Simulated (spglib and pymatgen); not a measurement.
Ho(FeSn)₆: one structure

Space group Immm (No. 71); a = 5.435 Å, b = 8.962 Å, c = 28.132 Å, α = 90.00°, β = 90.00°, γ = 90.00°

```tsv
atom	site	symmetry	x	y	z
Ho	4j	mm2	0.5000	0.0000	0.1682
Ho	2a	mmm	0.0000	0.0000	0.0000
Fe	8k	-1	0.2500	0.2500	0.2500
Fe	4h	m2m	0.5000	0.2466	0.0000
Fe	16o	1	0.2497	0.2460	0.0834
Fe	8l	m..	0.0000	0.2470	0.1667
Sn	4j	mm2	0.5000	0.0000	0.0557
Sn	4j	mm2	0.0000	0.5000	0.2200
Sn	4j	mm2	0.0000	0.5000	0.1103
Sn	4g	m2m	0.0000	0.3370	0.0000
Sn	8l	m..	0.0000	0.1629	0.3338
Sn	4i	mm2	0.0000	0.0000	0.2234
Sn	4i	mm2	0.0000	0.0000	0.1122
Sn	4i	mm2	0.0000	0.0000	0.4445
```

Question: Which lines does a powder of this crystal give with Cu Kα radiation (λ = 1.54184 Å)?

Answer: Simulated powder pattern, Cu Kα, λ = 1.54184 Å (kinematic, ideal powder, no thermal factors, no anomalous dispersion; the 30 strongest lines at most, above 1 %, up to 2θ = 90°):

```tsv
2θ (°)	d (Å)	I/Imax (%)	hkl
19.81	4.481	8.5	(020)
30.08	2.971	14	(031)
32.96	2.717	51	(200)
33.06	2.710	100	(109)
33.98	2.638	12	(035)
34.86	2.574	22	(132)
36.63	2.453	20	(134)
37.51	2.397	9.7	(037)
38.28	2.351	32	(206)
38.40	2.344	15	(0 0 12)
38.75	2.324	48	(220)
38.84	2.319	94	(129)
40.25	2.240	37	(040)
43.08	2.100	15	(138)
43.47	2.082	45	(226)
43.57	2.077	23	(0 2 12)
44.81	2.023	16	(143)
45.22	2.005	11	(231)
48.07	1.893	7.7	(235)
53.04	1.727	14	(149)
58.92	1.567	19	(309)
59.11	1.563	9.3	(0 0 18)
62.81	1.479	22	(329)
62.99	1.476	11	(0 2 18)
69.14	1.359	15	(400)
69.37	1.355	29	(2 0 18)
72.17	1.309	17	(260)
72.22	1.308	34	(169)
83.15	1.162	8.2	(440)
83.36	1.159	16	(2 4 18)
```

Structure: Materials Project mp-1172877, relaxed with DFT. By spglib and pymatgen, symprec 0.01 Å.
